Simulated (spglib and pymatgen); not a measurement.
Space group P-3c1 (No. 165); a = 7.167 Å, b = 7.167 Å, c = 7.332 Å, α = 90.00°, β = 90.00°, γ = 120.00°

```
atom  site  symmetry       x       y       z
----  ----  --------  ------  ------  ------
La      6f       .2.  0.3418  0.3418  0.7500
F       2a       32.  0.0000  0.0000  0.2500
F       4d       3..  0.6667  0.3333  0.1823
F      12g         1  0.3118  0.3678  0.0814
```

Treat the ions as point charges La +3, F -1: what are the Madelung potentials and the lattice sum per formula unit?

Ewald energy -55.71 eV per LaF3 (-5376 kJ/mol). Potentials: La (6f) -27.26 V, F (2a) 10.26 V, F (4d) 10.28 V, F (12g) 9.68 V (zero of potential: the cell average). This is the point-charge term alone, without repulsion, polarisation or covalency.

The structure is the DFT-relaxed one (GGA, GGA+U or r2SCAN) of Materials Project entry mp-905. By spglib and pymatgen, symprec 0.01 Å.
